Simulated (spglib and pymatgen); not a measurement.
Space group Cc (No. 9); a = 9.050 Å, b = 5.233 Å, c = 14.903 Å, α = γ = 90.00°, β = 99.21°

| atom | site | symmetry | x | y | z |
|---|---|---|---|---|---|
| Al | 4a | 1 | 0.3328 | 0.0659 | 0.5020 |
| Al | 4a | 1 | 0.1684 | 0.4312 | 0.0021 |
| Si | 4a | 1 | 0.0644 | 0.2812 | 0.1885 |
| Si | 4a | 1 | 0.2360 | 0.2338 | 0.6896 |
| H | 4a | 1 | 0.4207 | 0.3231 | 0.0886 |
| H | 4a | 1 | 0.1077 | 0.0791 | 0.8838 |
| H | 4a | 1 | 0.2896 | 0.3973 | 0.3731 |
| H | 4a | 1 | 0.4640 | 0.1172 | 0.8783 |
| O | 4a | 1 | 0.1361 | 0.0020 | 0.2199 |
| O | 4a | 1 | 0.1796 | 0.5041 | 0.2351 |
| O | 4a | 1 | 0.4121 | 0.1956 | 0.7361 |
| O | 4a | 1 | 0.0232 | 0.3188 | 0.0794 |
| O | 4a | 1 | 0.2177 | 0.7378 | 0.0798 |
| O | 4a | 1 | 0.3249 | 0.2355 | 0.0766 |
| O | 4a | 1 | 0.1778 | 0.1285 | 0.9368 |
| O | 4a | 1 | 0.2897 | 0.3720 | 0.4378 |
| O | 4a | 1 | 0.4840 | 0.0433 | 0.9388 |

**Question.** Which lines does a powder of this crystal give with Cu Kα1 radiation (λ = 1.54056 Å)?

**Answer.** Simulated powder pattern, Cu Kα1, λ = 1.54056 Å (kinematic, ideal powder, no thermal factors, no anomalous dispersion; the 30 strongest lines at most, above 1 %, up to 2θ = 90°):

```json
[
 {"2θ (°)": "12.02", "d (Å)": "7.356", "I/Imax (%)": "100", "hkl": "(002)"},
 {"2θ (°)": "19.65", "d (Å)": "4.515", "I/Imax (%)": "32", "hkl": "(110)"},
 {"2θ (°)": "19.86", "d (Å)": "4.466", "I/Imax (%)": "37", "hkl": "(200)"},
 {"2θ (°)": "20.08", "d (Å)": "4.418", "I/Imax (%)": "25", "hkl": "(-1 1 1)"},
 {"2θ (°)": "21.03", "d (Å)": "4.222", "I/Imax (%)": "45", "hkl": "(111)"},
 {"2θ (°)": "22.24", "d (Å)": "3.995", "I/Imax (%)": "8.8", "hkl": "(-1 1 2)"},
 {"2θ (°)": "23.93", "d (Å)": "3.716", "I/Imax (%)": "8.6", "hkl": "(112)"},
 {"2θ (°)": "24.18", "d (Å)": "3.678", "I/Imax (%)": "54", "hkl": "(004)"},
 {"2θ (°)": "24.90", "d (Å)": "3.572", "I/Imax (%)": "16", "hkl": "(202)"},
 {"2θ (°)": "25.70", "d (Å)": "3.464", "I/Imax (%)": "14", "hkl": "(-1 1 3)"},
 {"2θ (°)": "27.90", "d (Å)": "3.195", "I/Imax (%)": "5.6", "hkl": "(113)"},
 {"2θ (°)": "28.85", "d (Å)": "3.092", "I/Imax (%)": "15", "hkl": "(-2 0 4)"},
 {"2θ (°)": "30.05", "d (Å)": "2.972", "I/Imax (%)": "5.3", "hkl": "(-1 1 4)"},
 {"2θ (°)": "34.80", "d (Å)": "2.576", "I/Imax (%)": "8.2", "hkl": "(021)"},
 {"2θ (°)": "35.00", "d (Å)": "2.562", "I/Imax (%)": "5.2", "hkl": "(-1 1 5)"},
 {"2θ (°)": "36.03", "d (Å)": "2.490", "I/Imax (%)": "28", "hkl": "(311)"},
 {"2θ (°)": "36.42", "d (Å)": "2.465", "I/Imax (%)": "22", "hkl": "(022)"},
 {"2θ (°)": "36.62", "d (Å)": "2.452", "I/Imax (%)": "5.6", "hkl": "(006)"},
 {"2θ (°)": "36.92", "d (Å)": "2.433", "I/Imax (%)": "30", "hkl": "(-3 1 3)"},
 {"2θ (°)": "39.67", "d (Å)": "2.270", "I/Imax (%)": "5.5", "hkl": "(-3 1 4)"},
 {"2θ (°)": "42.36", "d (Å)": "2.132", "I/Imax (%)": "7.6", "hkl": "(024)"},
 {"2θ (°)": "45.54", "d (Å)": "1.990", "I/Imax (%)": "13", "hkl": "(314)+(223)"},
 {"2θ (°)": "46.40", "d (Å)": "1.955", "I/Imax (%)": "9.4", "hkl": "(025)"},
 {"2θ (°)": "47.35", "d (Å)": "1.918", "I/Imax (%)": "7.8", "hkl": "(-3 1 6)"},
 {"2θ (°)": "60.43", "d (Å)": "1.531", "I/Imax (%)": "5.7", "hkl": "(317)"},
 {"2θ (°)": "61.36", "d (Å)": "1.510", "I/Imax (%)": "13", "hkl": "(-3 3 1)"},
 {"2θ (°)": "61.48", "d (Å)": "1.507", "I/Imax (%)": "7.3", "hkl": "(-6 0 2)"},
 {"2θ (°)": "61.59", "d (Å)": "1.504", "I/Imax (%)": "6.9", "hkl": "(028)"},
 {"2θ (°)": "62.82", "d (Å)": "1.478", "I/Imax (%)": "5.0", "hkl": "(-3 1 9)"},
 {"2θ (°)": "74.16", "d (Å)": "1.278", "I/Imax (%)": "4.8", "hkl": "(-6 2 4)"}
]
```

Structure: Materials Project mp-1198588, relaxed with DFT. (spglib and pymatgen; tolerance 0.01 Å.)
